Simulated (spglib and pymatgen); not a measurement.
**Mg₂FeB₂Ir₅: a form to analyse**

Space group P4/mbm (No. 127); a = 9.459 Å, b = 9.459 Å, c = 2.923 Å, α = 90.00°, β = 90.00°, γ = 90.00°

| atom | site | symmetry | x | y | z |
|---|---|---|---|---|---|
| Mg | 4g | m.2m | 0.3237 | 0.1763 | 0.0000 |
| Fe | 2a | 4/m.. | 0.0000 | 0.0000 | 0.0000 |
| B | 4g | m.2m | 0.1260 | 0.3740 | 0.0000 |
| Ir | 2c | m.mm | 0.0000 | 0.5000 | 0.5000 |
| Ir | 8j | m.. | 0.0707 | 0.2140 | 0.5000 |

Q: Which reflections appear in the electron diffraction pattern down [001]?

A: one of each Friedel pair, out to 0.38 1/Å (kinematic intensities, thin crystal, no double diffraction; above 0.5 % of the strongest):

```
hkl     g (1/Å)  d (Å)  I (%)
------  -------  -----  -----
200       0.211  4.730    7.8
020       0.211  4.730    7.8
210       0.236  4.230     19
2 -1 0    0.236  4.230     19
120       0.236  4.230     19
1 -2 0    0.236  4.230     19
220       0.299  3.344    4.5
2 -2 0    0.299  3.344    4.5
310       0.334  2.991     16
3 -1 0    0.334  2.991     16
130       0.334  2.991     16
1 -3 0    0.334  2.991     16
320       0.381  2.624     38
3 -2 0    0.381  2.624     38
230       0.381  2.624     38
2 -3 0    0.381  2.624     38
```

The structure is the DFT-relaxed one (GGA, GGA+U or r2SCAN) of Materials Project entry mp-1188243. Worked out with spglib and pymatgen to 0.01 Å.
